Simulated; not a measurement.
Isomers of C2H6Ge, B3LYP-D3(BJ)/def2-TZVP minima from an xTB search, which can miss the lowest.
Isomer 1, SMILES [CH3][Ge][CH3] (charge 0, multiplicity 1):
```xyz
9

C      1.4788     0.1510     0.0232
Ge    -0.0241     0.3090     1.3505
C     -1.4799    -0.1374     0.0364
H      1.4304     1.0379    -0.6208
H      2.4603     0.1278     0.4955
H      1.3595    -0.7210    -0.6248
H     -1.4157    -1.2154    -0.1573
H     -2.4768     0.0799     0.4185
H     -1.3325     0.3683    -0.9212
```
Isomer 2, SMILES C=[CH][GeH3] (charge 0, multiplicity 1):
```csv
atom,x (Å),y (Å),z (Å)
C,1.4777,0.3492,-0.4522
C,0.5738,0.1169,0.4933
Ge,-1.2919,-0.2974,0.1140
H,1.2276,0.3218,-1.5076
H,2.5117,0.5779,-0.2146
H,0.8814,0.1578,1.5345
H,-1.6644,-1.6795,0.6832
H,-2.2193,0.7490,0.7605
H,-1.4965,-0.2957,-1.4111
```

Cores are frozen in the correlated methods. Filled d and f shells under p-block atoms count as core. MP2 and its Hartree–Fock in cc-pVQZ are density fitted.

Codes used: the program with Gaussian orbitals.

The energy of isomer 2 above isomer 1 is E(isomer 2) − E(isomer 1). Total energies (hartree):

| level | isomer 2 | isomer 1 |
|---|---|---|
| HF/cc-pVTZ | -2154.6272377 | -2154.6313038 |
| MP2/cc-pVTZ | -2155.0799456 | -2155.0902083 |
| HF/cc-pVQZ | -2154.6361363 | -2154.6394501 |
| MP2/cc-pVQZ | -2155.1174011 | -2155.1268663 |
| CCSD(T)/cc-pVTZ | -2155.1412349 | -2155.1510320 |

Q: Work out the energy of isomer 2 above isomer 1 at the basis-set limit: extrapolate the MP2 correlation part as X⁻³, take Hartree–Fock from the larger set, and add the CCSD(T) − MP2 difference of cc-pVTZ.

A: 
1. Differences (1 hartree = 627.509 kcal/mol): HF/cc-pVTZ 2.552; MP2/cc-pVTZ 6.440; HF/cc-pVQZ 2.079; MP2/cc-pVQZ 5.940; CCSD(T)/cc-pVTZ 6.148.
2. Correlation parts, MP2 less HF: 3.888 in cc-pVTZ (X = 3), 3.860 in cc-pVQZ (X = 4).
3. Limit (4³·(3.860) − 3³·(3.888))/(4³ − 3³) = 3.839; with HF/cc-pVQZ it gives 5.919.
4. CCSD(T) less MP2 in cc-pVTZ: -0.292.
Result: 5.63 kcal/mol, against 6.44 at MP2/cc-pVTZ. It is an estimate of this method's limit, not of the exact value.
